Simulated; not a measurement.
Output of an unnamed-code run (abridged):

```
WARN dft: RAYON_NUM_THREADS=1 ignored (pool sized by the plan → 1); use --threads N
Pseudopotentials: kind: paw
Pseudopotential: Mo, paw, valence charge 14
Pseudopotential: La, paw, valence charge 11
Crystal: 6 atoms, lattice volume = 140.330 Å³
Basis set: ecut = 420 eV, 2733 PW (Γ), exchange–correlation on 80×80×80 points (8 copies of the dense FFT grid, shifted against one another)
Bands: 47, of which v1, the nominal top of the filled ones, is band 39 counted from 1 (38 counted from 0)
Symmetry: 48 space group operations
Space group: Fd-3m (ITA 227), of the structure as read, at distance tolerance 5.2e-5 Å
k-points: 35 of 729
PAW frozen core: Mo, regenerated for the run's functional, and the local potential with it
PAW frozen core: La, regenerated for the run's functional, and the local potential with it
Initial density: superposition of atomic densities (neutral atoms: chi_scale 0, normalization atom), corrected by the library's trained network
Initial wavefunctions: pseudopotential atomic-orbital guess
Eigensolver: davidson
Functional: x = revpbe(κ = 1.245, μ = 0.2195149727645171), c = pbe(β = 0.06672455060314922)
SCF iter   1: F=—  HF=-32355.551848 eV  |F-HF|=—  |Δ(HF+E_count)|=         —  Δρ=3.56e-3  dr2=4.51e-2  ethr=1.77e-3  ⟨swp⟩=6.9  Hψ=6187  notcnv=0
all-band conjugate gradients solve this SCF's bands
preconditioner: auto → Kerker (q_TF=auto, 2.474 Å⁻¹)
SCF iter   2: F=—  HF=-32355.553120 eV  |F-HF|=—  |Δ(HF+E_count)|=   1.27e-3  Δρ=2.18e-3  dr2=1.39e-2  ethr=5.78e-5  ⟨swp⟩=2.2  Hψ=3013  notcnv=0
SCF iter   3: F=—  HF=-32355.551203 eV  |F-HF|=—  |Δ(HF+E_count)|=   1.92e-3  Δρ=7.28e-4  dr2=7.95e-4  ethr=1.78e-5  ⟨swp⟩=2.0  Hψ=2233  notcnv=0
SCF iter   4: F=—  HF=-32355.551072 eV  |F-HF|=—  |Δ(HF+E_count)|=   1.31e-4  Δρ=2.12e-4  dr2=9.28e-5  ethr=1.02e-6  ⟨swp⟩=2.0  Hψ=2386  notcnv=0
SCF iter   5: F=—  HF=-32355.551069 eV  |F-HF|=—  |Δ(HF+E_count)|=   2.21e-6  Δρ=9.39e-5  dr2=1.31e-5  ethr=1.19e-7  ⟨swp⟩=2.1  Hψ=1888  notcnv=0  defer=3
SCF iter   6: F=—  HF=-32355.551067 eV  |F-HF|=—  |Δ(HF+E_count)|=   1.97e-6  Δρ=2.25e-5  dr2=6.64e-7  ethr=1.68e-8  ⟨swp⟩=2.8  Hψ=2506  notcnv=0  defer=3
SCF iter   7: F=-32355.551067 eV  HF=-32355.551067 eV  |F-HF|=6.08e-9  |Δ(HF+E_count)|=   9.18e-8  Δρ=3.19e-6  dr2=1.34e-8  ethr=1.28e-10  ⟨swp⟩=11.8  Hψ=7563  notcnv=0
SCF 1 converged in 7 iterations: F = -32355.551067 eV  dr2 = 1.34e-8
SCF converged after 7 iterations
Free energy (F): -32355.551067 eV
Harris-Foulkes:  -32355.551067 eV  (|F-HF|=6.08e-9)
Internal energy: -32355.510576 eV  (E = F + TS)
E sigma→0 (E₀):  -32355.530822 eV
Entropy (-TS):   -0.040491 eV (-6.749 meV/atom)
Fermi energy:    14.637383 eV
--- Per-component energies (eV) ---
  E_band       = -536.201997
  E_kinetic    = 2131.972400
  E_local      = -5086.934806  (includes V_loc(G=0)·N_el)
  E_nonlocal   = 761.457382
  E_hartree    = 1778.029248
  E_xc         = -1005.587698
  E_vxc        = -1200.061313  (∫ρ·V_xc dr)
  E_paw        = -23669.822618  (= ΣΔE_a)
  E_vpaw       = -698.688281  (= ΣTr[D̂ρ^β])
  E_aug_tail   = 0.000191  (compensation charges beyond the density's cutoff)
  E_ewald      = -7264.282679
  E_core_change = -0.341995  (= ΣΔE_core)
  E_smearing   = -0.040491  (= −TS)
  E_closure    = -0.000000  (closes the sum)
  Σ components = -32355.551067   (vs F -32355.551067, Δ=0.00e0)
--- Forces (eV/Å), atoms counted from 1 ---
  atom   1  Mo     0.00000000    -0.00000000     0.00000000
   [... zero for the other atoms too ...]
  max |Σ_I F_I| component: 1.62e-17 eV/Å
--- Stress (GPa, compression-positive) ---
       -9.307688      -0.000000      -0.000000
       -0.000000      -9.307688       0.000000
       -0.000000       0.000000      -9.307688
  P = ⅓ Tr σ = -9.3077 GPa (-93.077 kbar)
  The stress holds the Pulay correction. Without it, at fixed plane waves, as pw.x and ABINIT print it: P = -9.3309 GPa
--- Band table (eV; the first three rows and the last of 35) ---
  k-point 0: bands = ["-46.0044", "-45.9028", "-45.9028", "-45.9028", "-20.5276", "-20.1909", "-20.1909", "-20.1909", "-20.0886", "-20.0886", "-19.8092", "-19.8092", "-19.8092", "-19.6980", "-19.6980", "-19.6980", "-17.2879", "-17.0592", "-1.3108", [...]
  k-point 1: bands = ["-46.0021", "-45.9051", "-45.9028", "-45.9028", "-20.5125", "-20.1871", "-20.1841", "-20.1841", "-20.0851", "-20.0851", "-19.8172", "-19.8172", "-19.8092", "-19.7195", "-19.7010", "-19.7010", "-17.2815", "-17.0645", "-1.3161", [...]
  k-point 2: bands = ["-45.9959", "-45.9115", "-45.9028", "-45.9028", "-20.4727", "-20.1727", "-20.1676", "-20.1676", "-20.0718", "-20.0718", "-19.8420", "-19.8420", "-19.8092", "-19.7804", "-19.7073", "-19.7073", "-17.2643", "-17.0792", "-1.3288", [...]
  k-point 34: bands = ["-45.9606", "-45.9471", "-45.9029", "-45.9029", "-20.2646", "-20.1968", "-20.1023", "-20.0824", "-20.0195", "-20.0083", "-19.9551", "-19.9478", "-19.8858", "-19.8531", "-19.7707", "-19.7549", "-17.1817", "-17.1543", "-1.4490", [...]
```

The structure:

```xyz
6
Lattice="0.0000 4.1245 4.1245 4.1245 0.0000 4.1245 4.1245 4.1245 0.0000" Properties=species:S:1:pos:R:3 pbc="T T T"
Mo     1.0311     1.0311     1.0311
Mo     1.0311     3.0934     3.0934
Mo     3.0934     1.0311     3.0934
Mo     3.0934     3.0934     1.0311
La     6.1868     6.1868     6.1868
La     4.1245     4.1245     4.1245
```

Problem. What input produced this log?

Solution. Other spellings and defaults could give the same log, and not every line can be read from it. The input that was run (DFT, revPBE, plane waves, default PAW files made with PBE):

Input for the unnamed code:
```yaml
# LaMo2
crystal:
  lattice:
    - [0.00000000, 4.12451900, 4.12451900]
    - [4.12451900, 0.00000000, 4.12451900]
    - [4.12451900, 4.12451900, 0.00000000]
  atoms:
    - { symbol: Mo, position: [0.12500000, 0.12500000, 0.12500000] }
    - { symbol: Mo, position: [0.62500000, 0.12500000, 0.12500000] }
    - { symbol: Mo, position: [0.12500000, 0.62500000, 0.12500000] }
    - { symbol: Mo, position: [0.12500000, 0.12500000, 0.62500000] }
    - { symbol: La, position: [0.75000000, 0.75000000, 0.75000000] }
    - { symbol: La, position: [0.50000000, 0.50000000, 0.50000000] }
basis:
  ecutwfc: 420.0
kpoints:
  mp_grid: { grid: [9, 9, 9] }
hamiltonian:
  xc: revpbe
  pseudopotentials: { kind: paw }
scf:
  occupations: { method: gaussian, width: 0.1 }
output:
  forces: true
  eigenvalues: true
  stress: true
```

The starting cell was generated: these elements placed on a structure prototype, without a prior relaxation; it need not be a known phase or ordering of this composition. Spin polarisation is off. With a pressure of about -9 GPa the cell is away from its equilibrium volume at this level. The unnamed code's pressure includes its estimate of the finite-basis (Pulay) stress.

The unnamed code is a quantum-chemistry and plane-wave program.
